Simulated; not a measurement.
Input:

Input for the program:
```yaml
crystal:
  periodic: [false, false, false]
  atoms:
    - {symbol: Al, position_ang: [-0.00000000, -0.00000000, -0.68151076]}
    - {symbol: F, position_ang: [0.00000000, 0.00000000, 0.98440443]}
basis:
  gaussian:
    orbitals: def2-TZVPD
hamiltonian:
  xc: {name: r2SCAN}
total_charge: 1
magnetization: {spin_polarized: true, initial_magnetization: 1}
```

Problem. Predict the final energy.

Solution. -341.96532 Eh (r2SCAN/def2-TZVPD). The basis has 83 functions.

This state (charge 1, doublet) is run at the relaxed geometry of the species with charge 0 and multiplicity 3.
